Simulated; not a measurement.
**Zr in Fd-3m**

Space group Fd-3m, origin choice 1 (No. 227); a = b = c = 6.276 Å, α = β = γ = 90.00°

```
atom  site  symmetry       x       y       z
----  ----  --------  ------  ------  ------
Zr      8a      -43m  0.0000  0.0000  0.0000
```

In the conventional cell, repeated periodically, the Zr atom at (0.0000, 0.0000, 0.0000) of the first cell is replaced by Sc; no atom relaxes.

Q: What space group results, and how do the sites split?

A: Cubic, point group -43m (order 24, from 48), Pearson symbol cP8. Geometry alone; nothing is said of energy. Sites in one of the equivalent settings:

Space group P-43m (No. 215); a = b = c = 6.2764 Å, α = β = γ = 90.00°

```csv
atom,site,symmetry,x,y,z
Zr,3c,-42.m,0.0000,0.5000,0.5000
Zr,4e,.3m,0.2500,0.2500,0.2500
Sc,1a,-43m,0.0000,0.0000,0.0000
```

The structure was relaxed: PBE, not spin-polarised, no dispersion term. These elements were put into this structure type; it need not be a real phase. Worked out with spglib and pymatgen to 0.01 Å.
